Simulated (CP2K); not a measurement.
CP2K 2026.2, DFT, PBE, Gaussian and plane waves, DZVP-MOLOPT bases, GTH-PBE potentials: CsI, supercell, atoms displaced (from the phase in space group 225, mp-614603), 4 atoms. Basis and mesh were picked for this test and aren't claimed converged.

| Item | Result |
|---|---|
| cell | 5.52, 11.05, 5.52 Å; 60, 60, 60° |
| distance to the nearest atom | 3.84 to 3.88 Å |
| task | scf |
| basis | I=DZVP-MOLOPT-SR-GTH-q7 Cs=DZVP-MOLOPT-SR-GTH-q9 |
| GLOBAL/RUN_TYPE | ENERGY_FORCE |
| GLOBAL/PRINT_LEVEL | LOW |
| QS/METHOD | GPW |
| QS/EPS_DEFAULT | 1e-12 |
| MGRID/CUTOFF | 400 Ry |
| MGRID/REL_CUTOFF | 50 Ry |
| SCF/SCF_GUESS | ATOMIC |
| SCF/EPS_SCF | 1e-06 |
| SCF/MAX_SCF | 150 |
| SCF/DIAGONALIZATION/ALGORITHM | STANDARD |
| SCF/ADDED_MOS | 6 |
| SCF/SMEAR/METHOD | FERMI_DIRAC |
| SCF/SMEAR/ELECTRONIC_TEMPERATURE | [K] 300 |
| KPOINTS/SCHEME | MONKHORST-PACK 4 2 4 |
| KPOINTS/GAMMA_CENTERED | T |
| GLOBAL/PREFERRED_DIAG_LIBRARY | ELPA (default) |
| MGRID/NGRIDS | 4 (default) |
| basis functions | 54 |

Settings of this run: SCF/MIXING/METHOD = BROYDEN_MIXING, SCF/MIXING/ALPHA = 0.4, SCF/MIXING/NBUFFER = 8, SCF/MIXING/BETA = 2.5, SCF/MIXING/NSKIP = 0; 2 ranks.

| step | method | convergence | change of energy (Ha) |
|---|---|---|---|
| 1 | NoMix/Diag. | 2.03879443 | -6.34E+01 |
| 2 | Broy./Diag. | 0.00854347 | 4.84E-01 |
| 3 | Broy./Diag. | 0.08649481 | -5.04E-02 |
| 4 | Broy./Diag. | 0.00791027 | -3.19E-01 |
| 5 | Broy./Diag. | 0.01365705 | -1.18E-01 |
| 6 | Broy./Diag. | 0.00368769 | -4.92E-02 |
| 7 | Broy./Diag. | 0.00247966 | -2.86E-03 |
| 8 | Broy./Diag. | 0.00155127 | 2.42E-02 |
| 9 | Broy./Diag. | 0.00042721 | 9.61E-03 |
| 10 | Broy./Diag. | 0.00061557 | 8.75E-03 |
| 11 | Broy./Diag. | 0.00031054 | 7.80E-04 |
| 12 | Broy./Diag. | 0.00085894 | -2.52E-03 |
| 13 | Broy./Diag. | 0.00030944 | -2.38E-03 |
| 14 | Broy./Diag. | 0.00028997 | -2.09E-03 |
| 15 | Broy./Diag. | 0.00011569 | -1.05E-03 |
| 16 | Broy./Diag. | 0.00007836 | -6.17E-04 |
| 17 | Broy./Diag. | 0.00004478 | -3.75E-04 |
| 18 | Broy./Diag. | 0.00002751 | -1.64E-04 |
| 19 | Broy./Diag. | 0.00000601 | -1.78E-05 |
| 20 | Broy./Diag. | 0.00000167 | -6.22E-06 |
| 21 | Broy./Diag. | 0.00000126 | -5.71E-06 |
| 22 | Broy./Diag. | 0.00000050 | -2.63E-06 |

It converged after 22 SCF steps.

The cycle is slow. Which setting should be changed?

Several could match; the one computed here: SCF/MIXING/BETA = 0.25 (10 SCF steps) or SCF/MIXING/BETA = 0.5 (default) (12 SCF steps), all else kept. The first change moves the result by: energy under 0.001 meV/atom, forces (largest component) under 0.001 meV/Å. Counts are of single runs.
